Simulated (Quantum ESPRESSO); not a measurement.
Quadrupole interaction in Rb2NaBiBr6

```xyz
10
Lattice="0.0000 5.7785 5.7785 5.7785 0.0000 5.7785 5.7785 5.7785 0.0000" Properties=species:S:1:pos:R:3 pbc="T T T"
Rb     8.6678     8.6678     8.6678
Rb     2.8893     2.8893     2.8893
Na     5.7785     5.7785     5.7785
Bi     0.0000     0.0000     0.0000
Br     2.8642     5.7785     5.7785
Br     8.6929     5.7785     5.7785
Br     5.7785     2.8642     5.7785
Br     5.7785     8.6929     5.7785
Br     5.7785     5.7785     2.8642
Br     5.7785     5.7785     8.6929
```
The geometry is a computed Materials Project entry, not a measured one. It is Rb2NaBiBr6 in Fm-3m; whether this form has been observed was not checked. Stability against distortions was not tested.

Principal values are ordered |Vxx| ≤ |Vyy| ≤ |Vzz|, η = (Vxx − Vyy)/Vzz, and C_Q = eQVzz/h is given by its size. Cores are frozen. Against all-electron runs on small test molecules, this scheme's |Vzz| missed by −5 % on Br. The structure is static (0 K, no zero-point motion).

Quadrupole moments taken as inputs (sizes, barn, from the tables of PySCF and pymatgen): ⁸⁵Rb 0.276, ²³Na 0.104, ²⁰⁹Bi 0.516, ⁷⁹Br 0.313.

### Question
What do the calculations give at each independent site (field gradients by a PBE PAW density (pw.x of a modified build of Quantum ESPRESSO, JTH datasets) with the all-electron reconstruction of Petrilli and co-workers, 30 Ha, k-mesh 4×4×4 through Γ)?

### Answer
| site | site symmetry | Vzz (10²¹ V/m²) | η_Q | ∣C_Q∣ (MHz) |
|---|---|---|---|---|
| Rb (atoms 1, 2) | -43m | 0 | – | 0 (⁸⁵Rb) |
| Na (atom 3) | m-3m | 0 | – | 0 (²³Na) |
| Bi (atom 4) | m-3m | 0 | – | 0 (²⁰⁹Bi) |
| Br (atoms 5, 6, 7, 8, 9, 10) | 4mm | 21.83 | 0.00 | 165 (⁷⁹Br) |
